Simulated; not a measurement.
# Lattice dynamics of AgS (built on the sites of a database entry of CuO), part 2 of 2

Wanted: vibrations and spectra of AgS (built on the sites of a database entry of CuO); the cell is already relaxed. After the zone centre comes a 4×4×4 q mesh on a 12×12×12 k mesh.

DFT LDA, scalar-relativistic, plane waves, PAW.

So far, highest frequency on the path or at a solved wavevector (cm⁻¹): step 3 (the dispersion) 283.

The structure was built from a prototype and need not be the compound's stable phase.

**4. Finite displacements in a supercell**

Finite displacements in a 2×2×2 supercell give force constants from forces alone. They are exact at the wavevectors that the supercell holds, where they check the linear-response result.

File input.yaml:

```yaml
crystal:
  lattice:
    - [0.0, 2.5638909926, 2.5638909926]
    - [2.5638909926, 0.0, 2.5638909926]
    - [2.5638909926, 2.5638909926, 0.0]
  atoms:
    - { symbol: Ag, position: [0.0, 0.0, 0.0] }
    - { symbol: S, position: [0.5, 0.5, 0.5] }
kpoints:
  mp_grid: { grid: [12, 12, 12] }
hamiltonian:
  xc: lda
scf:
  occupations: { method: methfessel_paxton, width: 0.15 }
output:
  eigenvalues: true
phonons:
  method: fd
  supercell: [2, 2, 2]
  temperatures: { t_max: 1000, t_step: 50 }
  qpath:
    path:
      - [[0.0, 0.0, 0.0], [0.5, 0.0, 0.5], [0.625, 0.25, 0.625]]
      - [[0.375, 0.375, 0.75], [0.0, 0.0, 0.0], [0.5, 0.5, 0.5], [0.5, 0.25, 0.75], [0.5, 0.0, 0.5]]
    npoints: 10
```

Started as:

```bash
> dft run input.yaml --threads 8 --pin off --max-ram 14336MiB --backend cpu --events-out ev --progress --plain --runs-dir out
```

Numbers of over 12 decimals in the logs are rounded to 6 here.

What it wrote:

```text
[...]
Crystal: 16 atoms, lattice volume = 269.661 Å³
Basis set: ecut = 420 eV, 5209 PW (Γ)
Bands: 115, of which v1, the nominal top of the filled ones, is band 100 counted from 1 (99 counted from 0)
Symmetry: 384 space group operations
k-points: 16 of 216
[...]
SCF iter   1: F=—  HF=-66621.396478 eV  |F-HF|=—  |Δ(HF+E_count)|=         —  Δρ=4.58e-8  dr2=3.30e-12  ethr=1.00e-12  ⟨swp⟩=3.0  Hψ=4833  notcnv=0
[...]
SCF iter   2: F=-66621.396478 eV  HF=-66621.396478 eV  |F-HF|=1.46e-11  |Δ(HF+E_count)|=    0.00e0  S|Δr|=    0.00e0  Δρ=1.81e-8  dr2=4.21e-13  ethr=1.00e-12  ⟨swp⟩=2.1  Hψ=3500  notcnv=0
SCF 1 converged in 2 iterations: F = -66621.396478 eV  dr2 = 4.21e-13
[...]
Symmetry: 8 space group operations
k-points: 30 of 216 (time reversal used)
iter 1 solved again at ethr=5.15e-8 eV; its pass at ethr=3.10e-3 eV (dr2=1.03e-4 eV) is discarded
[...]
SCF iter   8: F=-66621.396457 eV  HF=-66621.396457 eV  |F-HF|=0.00e0  |Δ(HF+E_count)|=    0.00e0  S|Δr|=    0.00e0  Δρ=1.20e-8  dr2=6.15e-13  ethr=1.00e-12  ⟨swp⟩=4.0  Hψ=11616  notcnv=0
SCF 2 converged in 8 iterations: F = -66621.396457 eV  dr2 = 6.15e-13
[...]
SCF iter   8: F=-66621.396464 eV  HF=-66621.396464 eV  |F-HF|=0.00e0  |Δ(HF+E_count)|=  1.46e-11  S|Δr|=    0.00e0  Δρ=2.24e-8  dr2=1.15e-12  ethr=1.00e-12  ⟨swp⟩=5.0  Hψ=12679  notcnv=0
SCF 3 converged in 8 iterations: F = -66621.396464 eV  dr2 = 1.15e-12
[...]
SCF converged after 2 iterations
[...]
Free energy (F): -66621.396478 eV
[...]
Internal energy: -66621.382926 eV  (E = F + TS)
E sigma→0 (E₀):  -66621.393090 eV
Entropy (-TS):   -0.013552 eV (-0.847 meV/atom)
Fermi energy:    12.324147 eV
[...]
--- Band table (eV; the first three rows and the last of 16) ---
  k-point 0: bands = [... 96 lower, 13.6092, 13.6092, 13.6092, 13.6092, 13.6092, 13.6092, 13.6092, 13.6092, ... 11 higher]
  k-point 1: bands = [... 96 lower, 13.1430, 13.1430, 13.1430, 13.2833, 13.2833, 13.2833, 13.4395, 13.4395, ... 11 higher]
  k-point 2: bands = [... 96 lower, 12.2416, 12.2416, 12.2416, 12.5197, 12.5197, 12.5197, 13.0012, 13.0012, ... 11 higher]
  k-point 15: bands = [... 96 lower, 11.1065, 11.1065, 12.0474, 12.0474, 12.5142, 12.5142, 13.0822, 13.0822, ... 11 higher]
--- Phonons: 2 displaced members + reference (amplitude 0.0025 Å, Σ member SCF iterations 16) ---
  symmetry images taken by strict's conditions (phonons.symmetry_images: auto; settled by no image being taken that strict refuses); asymmetry of the core-correction force 1.6e-14 eV/Å at the most on a site, 1.2e-13 eV/Å summed over every site of the supercell
  ASR residual: 3.173e-5 → 0.000e0 eV/Å²; symmetrization residual: 1.027e-5 eV/Å²
  largest component of a force at the reference: 1.6e-28 eV/Å
  ASR residual per site (eV/Å²): 1.25e-5 3.17e-5
  Γ frequencies (cm⁻¹): 0.00 0.00 0.00 248.70 248.70 248.70
[...]
```

It took 23 s on 8 threads of Arm Neoverse V2, shared host; peak memory 1.8 GiB; 3 min of CPU time.

Numbers from this step:

```yaml
atoms_in_the_supercell: 16
sum_rule_residual_before_enforcement: 3.17e-5 eV/Å²
lowest_frequency_on_the_path: -93.86 cm⁻¹
highest_frequency_on_the_path_or_at_a_solved_wavevector: 279.3 cm⁻¹
```

Interpolated from a 2×2×2 supercell, rough between the solved points. The phonon branches at the labelled points (cm⁻¹):

| point | branch 1 | branch 2 | branch 3 | branch 4 | branch 5 | branch 6 |
| --- | --- | --- | --- | --- | --- | --- |
| Γ | 0 | 0 | 0 | 249 | 249 | 249 |
| halfway | -37 | -37 | 128 | 209 | 234 | 234 |
| X | 58 | 58 | 97 | 264 | 264 | 279 |
| halfway | 59 | 73 | 92 | 250 | 260 | 271 |
| U | 64 | 76 | 103 | 209 | 250 | 251 |
| jump to K | 64 | 76 | 103 | 209 | 250 | 251 |
| halfway | -61 | 41 | 124 | 152 | 220 | 230 |
| Γ | 0 | 0 | 0 | 249 | 249 | 249 |
| halfway | -43 | -43 | 103 | 189 | 189 | 248 |
| L | -94 | -94 | 120 | 120 | 152 | 243 |
| halfway | 47 | 48 | 128 | 146 | 191 | 252 |
| W | 66 | 66 | 124 | 209 | 248 | 248 |
| halfway | 57 | 88 | 88 | 241 | 255 | 265 |
| X | 58 | 58 | 97 | 264 | 264 | 279 |

The phonon branches as a text plot (rows in cm⁻¹):

```
    272 |           *****                                     ***
    256 |*        *** *****           ******         ************
    240 | ********      *  **    *****  **  *********    * * *
    225 |   *   *        *  ******  *     *             *   *
    209 |    ***          *       **       *           * ***
    194 |                                   *         *
    178 |                  *     *                   *  *
    163 |                                    *     **  *
    147 |                   *** *             *****   *
    132 |      **           *  **             **    *******
    116 |    **  *         * **              *  ****       *
    100 |         *****  **      *          *               ** **
     85 |   *          ***  ***   **       *                ***
     69 |              * ***   *          *             ****   *
     54 |  *      *******  *        *                 **    *****
     38 |        *              *        *
     23 | *                 *    *   *  *            *
      7 |*                        **  **             *
     -8 | *                         **  **
    -24 |  *    *                   *     *
    -39 |   ****             **   **       **
    -55 |                      ***           *      *
    -71 |                                     *    *
    -86 |                                      ****
         Γ           X  U|K            Γ         L        W     X
```

Tetrahedra on a 22×22×22 mesh, mean over bins of 5 cm-1. Interpolated from a 2×2×2 supercell, rough between the solved points. The phonon density of states by wavenumber; read off at these points:

| wavenumber (cm⁻¹) | phonon density of states (1/cm⁻¹/cell) |
| --- | --- |
| -92 | 3.0e-4 |
| -78 | 0.00326 |
| -68 | 0.00587 |
| -58 | 0.0155 |
| -52 | 0.0155 |
| -42 | 0.0149 |
| -28 | 0.0114 |
| -12 | 0.00664 |
| -2 | 0.00521 |
| 12 | 0.00511 |
| 22 | 0.00611 |
| 38 | 0.0107 |
| 48 | 0.0163 |
| 58 | 0.0295 |
| 62 | 0.0223 |
| 78 | 0.0200 |
| 88 | 0.00978 |
| 102 | 0.0141 |
| 112 | 0.0223 |
| 122 | 0.0394 |
| 128 | 0.0386 |
| 142 | 0.0173 |
| 152 | 0.0149 |
| 168 | 0.0137 |
| 178 | 0.0143 |
| 192 | 0.0159 |
| 202 | 0.0177 |
| 218 | 0.0216 |
| 232 | 0.0270 |
| 242 | 0.0544 |
| 248 | 0.0703 |
| 258 | 0.0242 |
| 268 | 0.00542 |
| 282 | 0 |

At Γ the two methods differ by at most 0.0 cm⁻¹.

**5. Results**

```yaml
space_group_within_0p01_a: Fm-3m
volume_per_atom: 16.9 Å³
electronic_character: no gap on this mesh
highest_optical_mode_at_the_zone_centre_no_lo_to_term: 249 cm⁻¹
lowest_optical_zone_centre_mode: 249 cm⁻¹
lowest_mode_on_the_q_mesh_acoustic_modes_at_gamma_apart: -118 cm⁻¹
highest_frequency_on_the_path_or_at_a_solved_wavevector: 283 cm⁻¹
imaginary_modes_on_the_4x4x4_q_mesh: yes
```

Modes are clearly imaginary (beyond 10i cm⁻¹) at 2 of the 8 irreducible wavevectors, most at q = (0, 0.25, -0.25) (117.7i cm⁻¹), so this structure is not a minimum of the energy. The optical modes at Γ form one degenerate level at 249 cm⁻¹. The highest mode in this list at Γ, 248.7 cm⁻¹, is mostly motion of S (77 % of the kinetic energy). Finite displacements and linear response differ by 0.0 cm⁻¹ in the highest zone-centre mode. With no gap, or one that is small against the smearing, the frequencies hang on the k mesh and the smearing, most of all near Kohn anomalies. The phonon runs are without spin polarisation, although the cell has an odd electron count. The starting cell was built on a prototype and not taken from a measurement, so the phase need not exist. These are harmonic frequencies at zero temperature: anharmonic shifts, linewidths and thermal expansion are left out.

[Logs are printed without paths, hosts, clocks, repeated set-up lines and the standing remarks that a program may print on its own settings, such as how far it seeks lower states.]

[Hosts, paths, dates, database ids (printed as entryN), source tags and the programs' standing remarks are cut or masked in the printed files.]
